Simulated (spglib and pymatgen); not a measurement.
```cif
data_Cd16Ru16Y64
_chemical_formula_sum 'Y64 Cd16 Ru16'
_space_group_name_H-M_alt 'F-43m'
_space_group_IT_number 216
_space_group_name_Hall 'F -4 2 3'
_cell_length_a 13.62350
_cell_length_b 13.62350
_cell_length_c 13.62350
_cell_angle_alpha 90.000
_cell_angle_beta 90.000
_cell_angle_gamma 90.000
loop_
_atom_site_label
_atom_site_type_symbol
_atom_site_symmetry_multiplicity
_atom_site_Wyckoff_symbol
_atom_site_fract_x
_atom_site_fract_y
_atom_site_fract_z
_atom_site_occupancy
Y1 Y 24 f 0.00000 0.00000 0.31097 1
Y2 Y 16 e 0.90312 0.90312 0.90312 1
Y3 Y 24 g 0.06032 0.25000 0.25000 1
Cd1 Cd 16 e 0.67056 0.67056 0.67056 1
Ru1 Ru 16 e 0.11069 0.11069 0.11069 1
```

### Question
How many optical modes are there at Γ, of which symmetry, and which show in IR and Raman spectra?

### Answer
Point group -43m, 24 atoms in the primitive cell, 72 modes. Γ = 5A1 + 5E + 7T1 + 12T2. Acoustic: T2. IR active: 11T2. Raman active: 5A1 + 5E + 11T2. Silent: 7T1. (Labels as in phonopy's character tables, standard setting.)

Coordinates from mp-568156 of the Materials Project (computed, not measured). Worked out with spglib and pymatgen to 0.01 Å.
